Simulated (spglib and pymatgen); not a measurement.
```cif
data_Er3S6Tl3
_chemical_formula_sum 'Er3 Tl3 S6'
_space_group_name_H-M_alt 'R-3m :H'
_space_group_IT_number 166
_space_group_name_Hall '-R 3 2"'
_cell_length_a 3.96884
_cell_length_b 3.96884
_cell_length_c 22.52295
_cell_angle_alpha 90.000
_cell_angle_beta 90.000
_cell_angle_gamma 120.000
loop_
_atom_site_label
_atom_site_type_symbol
_atom_site_symmetry_multiplicity
_atom_site_Wyckoff_symbol
_atom_site_fract_x
_atom_site_fract_y
_atom_site_fract_z
_atom_site_occupancy
Er1 Er 3 a 0.00000 0.00000 0.00000 1
Tl1 Tl 3 b 0.00000 0.00000 0.50000 1
S1 S 6 c 0.00000 0.00000 0.26793 1
```

Q: Decompose the zone-centre vibrations into irreducible representations and say which are IR or Raman active.

A: Point group -3m, 4 atoms in the primitive cell, 12 modes. Γ = A1g + Eg + 3A2u + 3Eu. Acoustic: A2u + Eu. IR active: 2A2u + 2Eu. Raman active: A1g + Eg. Silent: none. (Labels as in phonopy's character tables, standard setting.)

Structure: Materials Project mp-4123, relaxed with DFT. (spglib and pymatgen; tolerance 0.01 Å.)
